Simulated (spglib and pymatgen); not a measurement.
Space group Cmmm (No. 65); a = 5.771 Å, b = 7.862 Å, c = 2.835 Å, α = β = γ = 90.00°

```tsv
atom	site	symmetry	x	y	z
Cd	2a	mmm	0.0000	0.0000	0.0000
Pt	2b	mmm	0.0000	0.5000	0.0000
Pt	4f	..2/m	0.2500	0.2500	0.5000
```

The cell is strained by +2 % along [100]; perpendicular directions and fractional coordinates are kept.

Problem. Give the symmetry of the changed crystal and its independent sites.

Solution. Orthorhombic, point group mmm (order 8, from 8), Pearson symbol oS8. Geometry alone; nothing is said of energy. Sites in one of the equivalent settings:

Space group Cmmm (No. 65); a = 5.8869 Å, b = 7.8620 Å, c = 2.8347 Å, α = β = γ = 90.00°

```tsv
atom	site	symmetry	x	y	z
Cd	2a	mmm	0.0000	0.0000	0.0000
Pt	2b	mmm	0.0000	0.5000	0.0000
Pt	4f	..2/m	0.2500	0.2500	0.5000
```

Coordinates from mp-1067236 of the Materials Project (computed, not measured). Worked out with spglib and pymatgen to 0.01 Å.
